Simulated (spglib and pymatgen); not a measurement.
Space group Pm-3m (No. 221); a = b = c = 4.1065 Å, α = β = γ = 90.00°

```json
[
 {"atom": "Mg", "site": "1a", "symmetry": "m-3m", "x": "0.0000", "y": "0.0000", "z": "0.0000"},
 {"atom": "Au", "site": "3c", "symmetry": "4/mm.m", "x": "0.0000", "y": "0.5000", "z": "0.5000"}
]
```

In the conventional cell, repeated periodically, the Au atom at (0.0000, 0.5000, 0.5000) of the first cell is removed; no atom relaxes.

Q: What space group results, and how do the sites split?

A: Tetragonal, point group 4/mmm (order 16, from 48), Pearson symbol tP3. Geometry alone; nothing is said of energy. Sites in one of the equivalent settings:

Space group P4/mmm (No. 123); a = 4.1065 Å, b = 4.1065 Å, c = 4.1065 Å, α = 90.00°, β = 90.00°, γ = 90.00°

```tsv
atom	site	symmetry	x	y	z
Mg	1a	4/mmm	0.0000	0.0000	0.0000
Au	2e	mmm.	0.0000	0.5000	0.5000
```

Structure: Materials Project mp-1185846, relaxed with DFT. (spglib and pymatgen; tolerance 0.01 Å.)
